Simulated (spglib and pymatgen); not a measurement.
## K2Ti(TeO4)3: a form to analyse

Space group C2 (No. 5); a = 12.475 Å, b = 7.257 Å, c = 7.217 Å, α = γ = 90.00°, β = 124.91°

```
atom  site  symmetry       x       y       z
----  ----  --------  ------  ------  ------
K       4c         1  0.3595  0.4667  0.6123
Ti      2a         2  0.0000  0.4973  0.0000
Te      4c         1  0.2498  0.7489  0.0007
Te      2b         2  0.5000  0.9984  0.5000
O       4c         1  0.3266  0.4993  0.0733
O       4c         1  0.0667  0.5015  0.3206
O       4c         1  0.1280  0.3075  0.0678
O       4c         1  0.3736  0.1987  0.3260
O       4c         1  0.1268  0.6930  0.0667
O       4c         1  0.1277  0.3006  0.6732
```

Problem. Which lines does a powder of this crystal give with Cu Kα radiation (λ = 1.54184 Å)?

Solution. Simulated powder pattern, Cu Kα, λ = 1.54184 Å (kinematic, ideal powder, no thermal factors, no anomalous dispersion; the 30 strongest lines at most, above 1 %, up to 2θ = 90°):

```csv
2θ (°),d (Å),I/Imax (%),hkl
14.97,5.919,88,(110)+(001)
15.08,5.876,97,(-2 0 1)
17.33,5.117,8.4,(-1 1 1)
24.67,3.608,13,(-3 1 1)+(-2 0 2)
28.86,3.093,64,(021)
28.87,3.092,29,(201)
28.92,3.087,50,(-2 2 1)+(-1 1 2)
28.93,3.086,28,(310)
29.04,3.075,22,(-3 1 2)
29.05,3.074,9.9,(-4 0 1)
30.20,2.959,100,(220)+(002)
30.42,2.938,33,(-4 0 2)
35.07,2.559,9.8,(-2 2 2)
38.38,2.345,11,(-4 2 1)
46.00,1.973,20,(330)+(003)
46.19,1.965,11,(-4 2 3)
46.35,1.959,11,(-6 0 3)
50.29,1.814,14,(040)
50.31,1.814,29,(222)
50.59,1.804,15,(-4 0 4)
50.60,1.804,28,(-6 2 2)
52.81,1.733,7.6,(-2 4 1)
52.82,1.733,7.6,(023)
59.03,1.565,7.6,(241)
59.79,1.547,9.3,(042)
59.93,1.544,18,(-4 4 2)+(-2 2 4)
59.95,1.543,11,(620)
60.18,1.538,8.5,(-6 2 4)
70.79,1.331,9.9,(-4 2 5)+(-6 4 3)
81.86,1.177,7.6,(224)+(442)
```

Coordinates from mp-1223905 of the Materials Project (computed, not measured). (spglib and pymatgen; tolerance 0.01 Å.)
